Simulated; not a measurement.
Output of an unnamed-code run (abridged):

```
WARN dft: RAYON_NUM_THREADS=1 ignored (pool sized by the plan → 1); use --threads N
basis.fft_grid_basis auto: the FFT boxes are laid along the combinations [[1, 0, 1], [0, 1, 1], [0, 0, 1]] of the cell's own vectors, 4.331, 4.331 and 10.480 Å …
Pseudopotentials: kind: paw
Pseudopotential: Cs, paw, valence charge 9
Pseudopotential: Br, paw, valence charge 7
Pseudopotential: F, paw, valence charge 7
Crystal: 6 atoms, lattice volume = 187.971 Å³
Basis set: ecut = 420 eV, 3681 PW (Γ), FFT grids on a1+a3, a2+a3, a3
Bands: 29, of which v1, the nominal top of the filled ones, is band 23 counted from 1 (22 counted from 0)
Symmetry: 16 space group operations
Space group: I4/mmm (ITA 139), of the structure as read, at distance tolerance 5.7e-5 Å
k-points: 30 of 216
PAW frozen core: Cs, regenerated for the run's functional, and the local potential with it
PAW frozen core: Br, regenerated for the run's functional, and the local potential with it
PAW frozen core: F, regenerated for the run's functional, and the local potential with it
Initial density: superposition of atomic densities (neutral atoms: chi_scale 0, normalization atom), corrected by the library's trained network
Initial wavefunctions: pseudopotential atomic-orbital guess
Eigensolver: davidson
Functional: x = slater, c = lda
SCF iter   1: F=—  HF=-17990.392916 eV  |F-HF|=—  |Δ(HF+E_count)|=         —  Δρ=1.36e-2  dr2=3.33e-1  ethr=1.77e-3  ⟨swp⟩=8.5  Hψ=4826  notcnv=0
all-band conjugate gradients solve this SCF's bands
preconditioner: auto → Resta (q_TF=auto, 2.158 Å⁻¹)
SCF iter   2: F=—  HF=-17990.337583 eV  |F-HF|=—  |Δ(HF+E_count)|=   5.53e-2  Δρ=8.05e-3  dr2=6.36e-2  ethr=7.23e-4  ⟨swp⟩=2.1  Hψ=1933  notcnv=0  defer=48
SCF iter   3: F=—  HF=-17990.322682 eV  |F-HF|=—  |Δ(HF+E_count)|=   1.49e-2  Δρ=1.71e-3  dr2=3.89e-3  ethr=1.38e-4  ⟨swp⟩=2.0  Hψ=1631  notcnv=0  defer=48
SCF iter   4: F=—  HF=-17990.321932 eV  |F-HF|=—  |Δ(HF+E_count)|=   7.50e-4  Δρ=2.48e-4  dr2=2.30e-4  ethr=8.46e-6  ⟨swp⟩=2.1  Hψ=1017  notcnv=0  defer=48
SCF iter   5: F=—  HF=-17990.321907 eV  |F-HF|=—  |Δ(HF+E_count)|=   2.47e-5  Δρ=6.90e-5  dr2=1.82e-5  ethr=4.99e-7  ⟨swp⟩=2.1  Hψ=1312  notcnv=0  defer=48
SCF iter   6: F=—  HF=-17990.321912 eV  |F-HF|=—  |Δ(HF+E_count)|=   4.77e-6  Δρ=1.52e-5  dr2=1.01e-6  ethr=3.96e-8  ⟨swp⟩=2.0  Hψ=1439  notcnv=0  defer=48
SCF iter   7: F=-17990.321913 eV  HF=-17990.321913 eV  |F-HF|=9.36e-8  |Δ(HF+E_count)|=   9.08e-7  Δρ=4.17e-6  dr2=7.58e-8  ethr=2.17e-10  ⟨swp⟩=12.6  Hψ=4789  notcnv=0
SCF 1 converged in 7 iterations: F = -17990.321913 eV  dr2 = 7.58e-8
SCF converged after 7 iterations
Free energy (F): -17990.321913 eV
Harris-Foulkes:  -17990.321913 eV  (|F-HF|=9.36e-8)
Internal energy: -17990.321913 eV  (E = F + TS)
E sigma→0 (E₀):  -17990.321913 eV
Fermi energy:    3.117152 eV
--- Per-component energies (eV) ---
  E_band       = -229.117439
  E_kinetic    = 958.779802
  E_local      = -2688.115284  (includes V_loc(G=0)·N_el)
  E_nonlocal   = 359.823349
  E_hartree    = 1003.977932
  E_xc         = -1022.682490
  E_vxc        = -663.427025  (∫ρ·V_xc dr)
  E_paw        = -14501.887653  (= ΣΔE_a)
  E_vpaw       = -204.142667  (= ΣTr[D̂ρ^β])
  E_aug_tail   = 0.004016  (compensation charges beyond the density's cutoff)
  E_ewald      = -2101.402223
  E_core_change = 1.180639  (= ΣΔE_core)
  E_smearing   = -0.000000  (= −TS)
  E_closure    = -0.000000  (closes the sum)
  Σ components = -17990.321913   (vs F -17990.321913, Δ=0.00e0)
--- Forces (eV/Å), atoms counted from 1 ---
  atom   1  Cs     0.00000000    -0.00000000     0.07691034
  atom   2  Cs    -0.00000000     0.00000000    -0.07691034
  atom   3  Br     0.00000000     0.00000000     0.11241505
  atom   4  Br    -0.00000000     0.00000000    -0.11241505
  atom   5  F      0.00000000     0.00000000     0.15299928
  atom   6  F      0.00000000    -0.00000000    -0.15299928
  max |Σ_I F_I| component: 5.55e-17 eV/Å
--- Stress (GPa, compression-positive) ---
       -2.129153      -0.000000      -0.000000
       -0.000000      -2.129153       0.000000
       -0.000000       0.000000      -3.428847
  P = ⅓ Tr σ = -2.5624 GPa (-25.624 kbar)
  The stress holds the Pulay correction. Without it, at fixed plane waves, as pw.x and ABINIT print it: P = -2.7567 GPa
--- Band table (eV; the first three rows and the last of 30) ---
  k-point 0: bands = ["-17.9962", "-17.7866", "-17.0735", "-16.9104", "-13.0142", "-10.8139", "-4.4616", "-3.9410", "-3.9410", "-3.8078", "-3.7481", "-3.7481", "-2.1453", "-0.1541", "0.1098", "0.1098", "0.6063", "0.6063", "0.6930", "0.6930", [...]
  k-point 1: bands = ["-17.9184", "-17.7401", "-17.1161", "-16.9732", "-12.9908", "-10.7921", "-4.3554", "-4.1177", "-3.9131", "-3.8985", "-3.8141", "-3.7864", "-2.1381", "-0.2420", "-0.1504", "-0.0351", "0.2199", "0.4916", "0.6339", "0.6831", [...]
  k-point 2: bands = ["-17.7793", "-17.7075", "-17.1252", "-17.0664", "-12.9427", "-10.7447", "-4.4430", "-4.2663", "-4.1815", "-4.1095", "-4.0680", "-3.8997", "-2.2437", "-0.3886", "-0.3201", "-0.1119", "0.2688", "0.4863", "0.7096", "0.7192", [...]
  k-point 29: bands = ["-17.9947", "-17.7884", "-17.0736", "-16.9103", "-13.0099", "-10.8238", "-4.3145", "-3.9447", "-3.9447", "-3.8646", "-3.7438", "-3.7438", "-2.3958", "0.0034", "0.1386", "0.1386", "0.5374", "0.5374", "0.7095", "0.7095", [...]
```

The structure:

```
CELL_PARAMETERS angstrom
     -2.16532     2.16532    10.02271
      2.16532    -2.16532    10.02271
      2.16532     2.16532   -10.02271
ATOMIC_POSITIONS crystal
  Cs 0.66931 0.66931 0.00000
  Cs 0.33069 0.33069 0.00000
  Br 0.05993 0.05993 0.00000
  Br 0.94007 0.94007 0.00000
  F  0.81597 0.81597 0.00000
  F  0.18403 0.18403 0.00000
```

Question: What input produced this log?

Answer: Other spellings and defaults could give the same log, and not every line can be read from it. The input that was run (DFT, LDA (PW92), plane waves, default PAW files made with PBE):

Input for the unnamed code:
```yaml
# CsBrF
crystal:
  lattice:
    - [-2.16532300, 2.16532300, 10.02270900]
    - [2.16532300, -2.16532300, 10.02270900]
    - [2.16532300, 2.16532300, -10.02270900]
  atoms:
    - { symbol: Cs, position: [0.66931000, 0.66931000, 0.00000000] }
    - { symbol: Cs, position: [0.33069000, 0.33069000, 0.00000000] }
    - { symbol: Br, position: [0.05993000, 0.05993000, 0.00000000] }
    - { symbol: Br, position: [0.94007000, 0.94007000, 0.00000000] }
    - { symbol: F, position: [0.81597000, 0.81597000, 0.00000000] }
    - { symbol: F, position: [0.18403000, 0.18403000, 0.00000000] }
basis:
  ecutwfc: 420.0
kpoints:
  mp_grid: { grid: [6, 6, 6] }
hamiltonian:
  xc: lda
  pseudopotentials: { kind: paw }
scf:
  occupations: { method: fermi_dirac, width: 0.01 }
output:
  forces: true
  eigenvalues: true
  stress: true
```

The starting cell comes from a database of computed structures (which also holds hypothetical and non-ambient phases and stackings), without a prior relaxation at this level. Its lattice was rescaled by up to half a per cent. The unnamed code's pressure includes its estimate of the finite-basis (Pulay) stress.

The unnamed code is a program for electronic structure.
